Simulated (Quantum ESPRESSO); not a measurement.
K3AsF6, space group Fm-3m (No. 225):

```
K3AsF6
1.0
    0.00000     4.58386     4.58386
    4.58386     0.00000     4.58386
    4.58386     4.58386     0.00000
K As F
3 1 6
Cartesian
  2.29193   2.29193   2.29193
  6.87579   6.87579   6.87579
  4.58386   4.58386   4.58386
  0.00000   0.00000   0.00000
  4.58386   4.58386   2.06576
  4.58386   4.58386   7.10196
  2.06576   4.58386   4.58386
  7.10196   4.58386   4.58386
  4.58386   2.06576   4.58386
  4.58386   7.10196   4.58386
```
The geometry is a computed Materials Project entry, not a measured one. It is K3AsF6 in Fm-3m; whether this form has been observed was not checked. Stability against distortions was not tested.

| site | Wyckoff letter | site symmetry |
|---|---|---|
| K1 | c | -43m |
| K2 | b | m-3m |
| As | a | m-3m |
| F | e | 4mm |

Cores are frozen. Against all-electron runs on small test molecules, this scheme's |Vzz| missed by −6 to +4 % (−29 % in KF) on F.

Where does symmetry force the field gradient to vanish or to be axial, and what does PBE PAW (JTH datasets; density from pw.x of a modified build of Quantum ESPRESSO, gradients reconstructed from it by a script) give?


```json
[
 {"site": "K1", "by symmetry": "vanishes (cubic site)", "Vzz (a.u.)": "0", "η_Q": "–"},
 {"site": "K2", "by symmetry": "vanishes (cubic site)", "Vzz (a.u.)": "0", "η_Q": "–"},
 {"site": "As", "by symmetry": "vanishes (cubic site)", "Vzz (a.u.)": "0", "η_Q": "–"},
 {"site": "F", "by symmetry": "axial, η = 0 (an axis of order 3 or more)", "Vzz (a.u.)": "0.667", "η_Q": "0.00"}
]
```
